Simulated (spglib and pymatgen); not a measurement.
Consider the following.

```xyz
36
Lattice="6.7985 3.9251 4.9453 -6.7985 3.9251 4.9453 0.0000 -7.8502 4.9453" Properties=species:S:1:pos:R:3 pbc="T T T"
Si     1.5530    -5.1561     6.4927
Si    -1.5530     5.1561     8.3433
Si     3.6888     3.9230     6.4927
Si    -3.6888    -3.9230     8.3433
Si    -5.2418     1.2331     6.4927
Si     5.2418    -1.2331     8.3433
Si    -5.2418    -1.2331     8.3433
Si     5.2418     1.2331     6.4927
Si     1.5530     5.1561     8.3433
Si    -1.5530    -5.1561     6.4927
Si     3.6888    -3.9230     8.3433
Si    -3.6888     3.9230     6.4927
O     -5.0132    -0.8329     9.8906
O      5.0132     0.8329     4.9453
O      3.2279    -3.9251     9.8906
O     -3.2279    -3.9251     9.8906
O      1.7853     4.7580     9.8906
O      5.0132    -0.8329     9.8906
O     -2.0217    -1.1672    13.0395
O      2.0217     1.1672     1.7965
O      2.0217    -1.1672    13.0395
O     -2.0217     1.1672     1.7965
O      0.0000     2.3345    13.0395
O      0.0000    -2.3345     1.7965
O     -4.3495     2.5112     6.8788
O      4.3495    -2.5112     7.9571
O      0.0000    -5.0224     6.8788
O      0.0000     5.0224     7.9571
O      4.3495     2.5112     6.8788
O     -4.3495    -2.5112     7.9571
O     -2.3969     4.1515     7.4180
O      2.3969    -4.1515     7.4180
O     -2.3969    -4.1515     7.4180
O      2.3969     4.1515     7.4180
O      4.7938     0.0000     7.4180
O     -4.7938     0.0000     7.4180
```

Problem. Reduce this cell to its standard setting and name the space group.

Solution. Trigonal, point group -3m, Pearson symbol hR36; the primitive cell holds 36 atoms. Sites, in one of the equivalent choices of origin:

Space group R-3m, hexagonal axes (No. 166); a = b = 13.5970 Å, c = 14.8360 Å, α = β = 90.00°, γ = 120.00°

```
atom  site  symmetry       x       y       z
----  ----  --------  ------  ------  ------
Si     36i         1  0.0002  0.2288  0.1043
O      18f        .2  0.0000  0.2626  0.0000
O      18h        .m  0.1983  0.0991  0.1211
O      18h        .m  0.1201  0.2401  0.1303
O      18g        .2  0.3526  0.3526  0.5000
```

Structure: Materials Project mp-17909, relaxed with DFT. By spglib and pymatgen, symprec 0.01 Å.
